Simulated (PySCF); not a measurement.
Gas-phase reaction: 2 In(CH3)2NH2 + 2 C4H6 (butadiene) → 2 In(CH3)3 + 2 CN + C4H10 (n-butane)

Computed with PySCF and rigid-rotor harmonic-oscillator thermochemistry at 1 bar. † marks an energy on the PBE0/def2-TZVP geometry and frequencies; other levels use their own. Open shells (unrestricted): CN (multiplicity 2); the rest are closed-shell singlets. In: scalar-relativistic def2 core potential, no spin-orbit coupling. In(CH3)2NH2: computed as isolated molecules; such fragments, hydroxides, amides, oligomers or adducts are transient or little studied in the gas.

PBE/def2-SVP gives ΔH°(298 K) = 579 kJ.

Problem. What do ωB97M-V/def2-TZVP†, PBE/def2-TZVP†, LDA/def2-TZVP† give?

Solution. ωB97M-V/def2-TZVP†: 606 kJ; PBE/def2-TZVP†: 585 kJ; LDA/def2-TZVP†: 695 kJ. For scale, ΔH°(298 K) is 579 kJ at this level, 606 kJ at ωB97M-V/def2-TZVP†, and runs from 566 to 695 kJ over the 11 levels computed († marks an energy on the PBE0/def2-TZVP geometry).
